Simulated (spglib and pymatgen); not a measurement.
## Rb2TeBr6 structure problem

Space group Fm-3m (No. 225); a = b = c = 10.8517 Å, α = β = γ = 90.00°

```tsv
atom	site	symmetry	x	y	z
Rb	8c	-43m	0.2500	0.2500	0.2500
Te	4a	m-3m	0.0000	0.0000	0.0000
Br	24e	4m.m	0.0000	0.0000	0.2500
```

### Question
Compute the powder pattern for Ag Kα radiation (λ = 0.560885 Å).

### Answer
Simulated powder pattern, Ag Kα, λ = 0.560885 Å (kinematic, ideal powder, no thermal factors, no anomalous dispersion; the 30 strongest lines at most, above 1 %, up to 2θ = 30°):

| 2θ (°) | d (Å) | I/Imax (%) | hkl |
|---|---|---|---|
| 5.13 | 6.265 | 23 | (111) |
| 5.93 | 5.426 | 11 | (200) |
| 8.38 | 3.837 | 13 | (220) |
| 9.83 | 3.272 | 16 | (311) |
| 10.27 | 3.133 | 92 | (222) |
| 11.87 | 2.713 | 100 | (400) |
| 12.94 | 2.490 | 7.8 | (331) |
| 13.27 | 2.427 | 6.1 | (420) |
| 14.55 | 2.215 | 6.6 | (422) |
| 15.43 | 2.088 | 6.4 | (511)+(333) |
| 16.81 | 1.918 | 78 | (440) |
| 17.59 | 1.834 | 6.7 | (531) |
| 17.84 | 1.809 | 3.5 | (442)+(600) |
| 18.81 | 1.716 | 3.2 | (620) |
| 19.51 | 1.655 | 2.5 | (533) |
| 19.74 | 1.636 | 46 | (622) |
| 20.63 | 1.566 | 29 | (444) |
| 21.27 | 1.520 | 3.9 | (711)+(551) |
| 21.48 | 1.505 | 1.6 | (640) |
| 22.30 | 1.450 | 3.8 | (642) |
| 22.90 | 1.413 | 4.7 | (731)+(553) |
| 23.86 | 1.356 | 14 | (800) |
| 24.61 | 1.316 | 2.2 | (644)+(820) |
| 25.33 | 1.279 | 1.9 | (822)+(660) |
| 25.87 | 1.253 | 2.5 | (751)+(555) |
| 26.04 | 1.245 | 20 | (662) |
| 26.73 | 1.213 | 39 | (840) |
| 27.24 | 1.191 | 2.7 | (753)+(911) |
| 29.34 | 1.108 | 29 | (844) |
| 29.80 | 1.091 | 2.0 | (771)+(933) |

Coordinates from mp-23383 of the Materials Project (computed, not measured). By spglib and pymatgen, symprec 0.01 Å.
